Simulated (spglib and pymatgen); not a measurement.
Film: Pr(FeSi)2, I4/mmm (No. 139), a = b = 4.0177 Å, c = 9.8024 Å, α = β = γ = 90.00°.

Substrate: SrTiO3, Pm-3m (No. 221), a = b = c = 3.9127 Å, α = β = γ = 90.00°; face (111).

Q: How well do low-index faces of Pr(FeSi)2 match SrTiO3 (111)? Give a small common cell within about 3 % in length and 1 % in angle.

A: One answer among several that fit: lattice matching after Zur and McGill, cells up to 250 Å², about 3 % in length and 1 % in angle, strain as put on the film; geometry alone, chemistry at the interface ignored.

```csv
film face,film meshes,substrate meshes,area (Å²),side 1 (Å),side 2 (Å),angle (°),strain 1 (%),strain 2 (%)
(001),5,3,79.5,5.53,14.64,79.1,-2.6,+1.1
(100),none,–,–,–,–,–,–,–
(110),1,1,26.5,5.53,5.53,60.0,-2.3,-2.3
(101),none,–,–,–,–,–,–,–
```

SrTiO3: Structure: Materials Project mp-5229, relaxed with DFT.

Structure: Materials Project mp-5627, relaxed with DFT. (spglib and pymatgen; tolerance 0.01 Å.)
